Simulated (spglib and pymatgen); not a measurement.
Space group P4/n, origin choice 1 (No. 85); a = 6.2061 Å, b = 6.2061 Å, c = 4.2142 Å, α = 90.00°, β = 90.00°, γ = 90.00°

```
atom  site  symmetry       x       y       z
----  ----  --------  ------  ------  ------
Mo      2c       4..  0.5000  0.0000  0.1946
P       2b      -4..  0.5000  0.5000  0.5000
O       8g         1  0.1929  0.0559  0.2906
O       2c       4..  0.0000  0.5000  0.2031
```

The cell is strained by -3 % along [111]; perpendicular directions and fractional coordinates are kept.

Q: Which space group has the crystal after this change?

A: Triclinic, point group -1 (order 2, from 8), Pearson symbol aP14. Geometry alone; nothing is said of energy. Sites in one of the equivalent settings:

Space group P-1 (No. 2); a = 4.1908 Å, b = 6.1312 Å, c = 6.1312 Å, α = 91.41°, β = 90.95°, γ = 90.95°

```tsv
atom	site	symmetry	x	y	z
Mo	2i	1	0.1946	0.2500	0.7500
P	2i	1	0.5000	0.2500	0.2500
O	2i	1	0.7094	0.4429	0.3059
O	2i	1	0.2906	0.3059	0.0571
O	2i	1	0.7094	0.0571	0.1941
O	2i	1	0.2906	0.1941	0.4429
O	2i	1	0.2031	0.7500	0.2500
```

Coordinates from mp-504818 of the Materials Project (computed, not measured). Worked out with spglib and pymatgen to 0.01 Å.
